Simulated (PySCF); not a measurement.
Gas-phase reaction: 2 SnBr₄ + 2 SnF₃ ⇌ 4 SnBr₂ + 3 F₂

Computed with PySCF and rigid-rotor harmonic-oscillator thermochemistry at 1 bar. † marks an energy on the PBE0/def2-TZVP geometry and frequencies. Open shells (unrestricted): SnF₃ (multiplicity 2); the rest are closed-shell singlets. B3LYP is the form with VWN-RPA correlation. Sn: scalar-relativistic def2 core potential, no spin-orbit coupling. Br: all electrons, no relativistic terms. SnF₃: computed as isolated molecules; such fragments, hydroxides, amides, oligomers or adducts are transient or little studied in the gas. The harmonic model lacks anharmonicity and excited electronic states, which grow with temperature; levels with a mode under 35 cm⁻¹ are left out. Soft modes under 120 cm⁻¹ make the harmonic entropy rough for SnBr₄, SnBr₂.

ΔH° and ΔS° at 298 K: B3LYP/def2-TZVP† 1443 kJ, 461 J/K; BLYP/def2-TZVP† 1350 kJ, 461 J/K; PBE/def2-TZVP† 1423 kJ, 461 J/K; PBE0/def2-QZVP† 1547 kJ, 461 J/K; PBE0/def2-SVP† 1413 kJ, 461 J/K.

### Question
With the heat capacities included, give log10 K (1 bar) at 600, 800, 1600, 1800, 2500 K from B3LYP/def2-TZVP†, BLYP/def2-TZVP†, PBE/def2-TZVP†, PBE0/def2-QZVP†, PBE0/def2-SVP†.

### Answer
```csv
T (K),B3LYP/def2-TZVP†,BLYP/def2-TZVP†,PBE/def2-TZVP†,PBE0/def2-QZVP†,PBE0/def2-SVP†
600,-101.9,-93.8,-100.2,-111.0,-99.3
800,-70.8,-64.8,-69.5,-77.6,-68.8
1600,-24.7,-21.7,-24.0,-28.1,-23.7
1800,-19.7,-17.0,-19.1,-22.7,-18.8
2500,-8.5,-6.5,-8.1,-10.7,-7.8
```
